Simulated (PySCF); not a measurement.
Gas-phase reaction: 3 H2SiO + 2 H2O = SiO(OH)2 + 2 H3SiOH

Computed with PySCF (xtb for GFN2) and rigid-rotor harmonic-oscillator thermochemistry at 1 bar. † marks an energy on the PBE0/def2-TZVP geometry and frequencies; other levels use their own. CCSD(T) freezes the core. All species are closed-shell singlets. H2SiO, SiO(OH)2, H3SiOH: computed as isolated molecules; such fragments, hydroxides, amides, oligomers or adducts are transient or little studied in the gas. CCSD(T) isn't extrapolated to the basis-set limit; its ΔH°(298 K) is -568.0 kJ in def2-SVP and -592.3 kJ in def2-TZVPP. The harmonic model lacks anharmonicity and excited electronic states, which grow with temperature; levels with a mode under 35 cm⁻¹ are left out. Internal rotation in SiO(OH)2, H3SiOH is treated as a harmonic vibration of one conformer, which makes the entropy rough. Warning, large T1 diagnostic: H2SiO (CCSD(T)/def2-SVP†, CCSD(T)/def2-TZVPP†).

ΔH° and ΔS° at 298 K: CCSD(T)/def2-SVP† -568 kJ, -275 J/K; CCSD(T)/def2-TZVPP† -592 kJ, -275 J/K; GFN2-xTB -266 kJ, -275 J/K.

**Question.** With the heat capacities included, give log10 K (1 bar) at 600, 1000, 1400, 2000, 2500 K from CCSD(T)/def2-SVP†, CCSD(T)/def2-TZVPP†, GFN2-xTB.

**Answer.** 
```
T (K)  CCSD(T)/def2-SVP†  CCSD(T)/def2-TZVPP†  GFN2-xTB
-----  -----------------  -------------------  --------
600                 35.1                 37.3       8.9
1000                15.7                 16.9       0.1
1400                 7.5                  8.4      -3.5
2000                 1.5                  2.2      -6.1
2500                -1.1                 -0.6      -7.1
```
